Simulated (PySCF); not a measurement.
Gas-phase reaction: 3 AlCl₂ + H = 2 AlCl₃ + AlH

Energies from PySCF, thermal terms from the rigid-rotor harmonic-oscillator model, ideal gas at 1 bar. 'Table' is the NASA 1993 thermochemical table (part measured, part estimated). After a fit of one offset per element over all species, the range-separated, M06-2X, PBE0/def2-QZVP and CCSD(T)/def2-TZVPP enthalpies, where run, lie to one side of the table for AlCl₂ (+44 kJ/mol), AlH (-36 kJ/mol): a fault of the table's entry, another state or a shared error of the levels is possible; this was not checked at source. † marks an energy on the PBE0/def2-TZVP geometry and frequencies. CCSD(T) freezes the core. Open shells (unrestricted): AlCl₂ (multiplicity 2), H (multiplicity 2); the rest are closed-shell singlets. For this reaction the table lies outside the span of B3LYP, CCSD(T), M06-2X, MP2, PBE0, r2SCAN, ωB97M-V, ωB97X-V in their largest bases here; which side is off was not settled. CCSD(T) isn't extrapolated to the basis-set limit; its ΔH°(298 K) is -475.2 kJ in def2-SVP and -473.6 kJ in def2-TZVPP. The harmonic model lacks anharmonicity and excited electronic states, which grow with temperature; levels with a mode under 35 cm⁻¹ are left out. The table's entry may be an old estimate for AlCl₂, AlCl₃, AlH (not checked at source).

ΔH° and ΔS° at 298 K: table -287 kJ, -166 J/K; BLYP/def2-TZVP† -427 kJ, -169 J/K; CCSD(T)/def2-SVP† -475 kJ, -169 J/K; HF/def2-TZVP† -324 kJ, -169 J/K; PBE0/def2-SVP† -428 kJ, -169 J/K; LDA/def2-TZVP† -455 kJ, -169 J/K.

**Question.** With the heat capacities included, give log10 K at 500, 600, 800, 1000, 2000 K for each.

**Answer.** 
```
T (K)  table  BLYP/def2-TZVP†  CCSD(T)/def2-SVP†  HF/def2-TZVP†  PBE0/def2-SVP†  LDA/def2-TZVP†
-----  -----  ---------------  -----------------  -------------  --------------  --------------
500     21.3             35.8               40.8           24.9            35.8            38.7
600     16.3             28.3               32.5           19.3            28.4            30.8
800     10.0             19.0               22.2           12.3            19.1            20.9
1000     6.3             13.5               16.0            8.0            13.5            14.9
2000    -1.1              2.4                3.6           -0.3             2.4             3.1
```
Ten kJ in ΔG° is worth 1.04 decades in K at 500 K and 0.26 at 2000 K. Holding ΔH° and ΔS° at their 298 K values would give -1.2 (table), 2.3 (BLYP/def2-TZVP†), 3.6 (CCSD(T)/def2-SVP†) at 2000 K.
